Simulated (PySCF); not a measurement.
Gas-phase reaction: B + Cl = BCl

Computed with PySCF (xtb for GFN2) and rigid-rotor harmonic-oscillator thermochemistry at 1 bar. Table values come from the NASA 1993 polynomials. After a fit of one offset per element over all species, the range-separated, M06-2X, PBE0/def2-QZVP and CCSD(T)/def2-TZVPP enthalpies, where run, lie to one side of the table for BCl (+35 kJ/mol): a fault of the table's entry, another state or a shared error of the levels is possible; this was not checked at source. † marks an energy on the PBE0/def2-TZVP geometry and frequencies; other levels use their own. MP2 freezes the core. Open shells (unrestricted): B (multiplicity 2), Cl (multiplicity 2); the rest are closed-shell singlets. GFN2 has no spin-polarisation term. Spin-orbit splitting is ignored; it lowers the true energy and changes the entropy of B, Cl. For this reaction the table lies outside the span of B3LYP, CCSD(T), M06-2X, MP2, PBE0, r2SCAN, ωB97M-V, ωB97X-V in their largest bases here; which side is off was not settled. MP2 isn't extrapolated to the basis-set limit. The table's entry may be an old estimate for BCl (not checked at source).

```csv
level,"ΔH°(298 K), kJ"
table,-539.9
GFN2-xTB,___
MP2/def2-SVP†,-502.8
MP2/def2-TZVPP†,___
PBE/def2-SVP,-539.1
PBE0/def2-SVP†,-517.6
LDA/def2-TZVP†,___
ωB97X-V/def2-TZVP†,___
```

### Question
Some entries are withheld; supply them.

### Answer

- GFN2-xTB, ΔH°(298 K), kJ: -703.2
- MP2/def2-TZVPP†, ΔH°(298 K), kJ: -516.7
- LDA/def2-TZVP†, ΔH°(298 K), kJ: -599.2
- ωB97X-V/def2-TZVP†, ΔH°(298 K), kJ: -507.3
